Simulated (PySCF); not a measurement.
Z-matrix (Å, degrees):
```
Cd
O 1 1.9659
C 2 1.4007 1 122.38
H 3 1.1067 2 108.29 1 -178.50
H 3 1.1106 4 106.58 2 122.81
H 3 1.1108 4 106.61 5 114.19
O 1 1.9659 2 171.13 3 148.49
C 7 1.4007 1 122.37 2 149.03
H 8 1.1067 7 108.29 1 -178.47
H 8 1.1107 9 106.58 7 122.81
H 8 1.1108 9 106.61 10 114.19
```
Charge 0, multiplicity 1.

Q: What is the computed total energy, HOMO–LUMO gap and LUMO (PySCF 2.14.0 with B3LYP-D3(BJ)/def2-TZVP // r2SCAN-D4/def2-SVP)?

A: 
| Property | Result |
|---|---|
| total energy | -398.1752 Ha |
| HOMO–LUMO gap | 5.14 eV |
| LUMO | -1.83 eV |
